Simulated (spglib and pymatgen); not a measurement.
**BaGaBO$_{3}$F$_{2}$: one structure**

The cell below is in an arbitrary setting: basis, origin, orientation and order of atoms are not standard.

```yaml
crystal:
  lattice:
    - [4.94782, 0.00000, 0.00000]
    - [-2.47391, -4.28494, 9.86622]
    - [0.00000, 0.00000, -9.86622]
  atoms:
    - { symbol: B, position: [0.49499, 0.35084, 0.65358] }
    - { symbol: B, position: [0.82832, 0.01750, 0.82025] }
    - { symbol: Ba, position: [0.16165, 0.68417, 0.73692] }
    - { symbol: Ba, position: [0.16165, 0.68417, 0.23692] }
    - { symbol: F, position: [0.82832, 0.01750, 0.11800] }
    - { symbol: F, position: [0.49499, 0.35084, 0.95133] }
    - { symbol: F, position: [0.49499, 0.35084, 0.35583] }
    - { symbol: F, position: [0.82832, 0.01750, 0.52250] }
    - { symbol: Ga, position: [0.49499, 0.35084, 0.15358] }
    - { symbol: Ga, position: [0.82832, 0.01750, 0.32025] }
    - { symbol: O, position: [0.78499, 0.61865, 0.92140] }
    - { symbol: O, position: [0.47279, 0.06083, 0.36358] }
    - { symbol: O, position: [0.09613, 0.99531, 0.79806] }
    - { symbol: O, position: [0.53831, 0.74969, 0.55244] }
    - { symbol: O, position: [0.85051, 0.30751, 0.11026] }
    - { symbol: O, position: [0.22717, 0.37303, 0.67578] }
```

Q: Determine the space group and list the independent atoms.

A: Hexagonal, point group 6/m, Pearson symbol hP16; the primitive cell holds 16 atoms. Sites, in one of the equivalent choices of origin:

Space group P6₃/m (No. 176); a = b = 4.948 Å, c = 9.866 Å, α = β = 90.00°, γ = 120.00°

| atom | site | symmetry | x | y | z |
|---|---|---|---|---|---|
| Ba | 2b | -3.. | 0.0000 | 0.0000 | 0.0000 |
| Ga | 2c | -6.. | 0.3333 | 0.6667 | 0.2500 |
| B | 2d | -6.. | 0.6667 | 0.3333 | 0.2500 |
| O | 6h | m.. | 0.3767 | 0.3111 | 0.2500 |
| F | 4f | 3.. | 0.3333 | 0.6667 | 0.0478 |

Structure: Materials Project mp-10509, relaxed with DFT. Analysis: spglib and pymatgen, 0.01 Å.
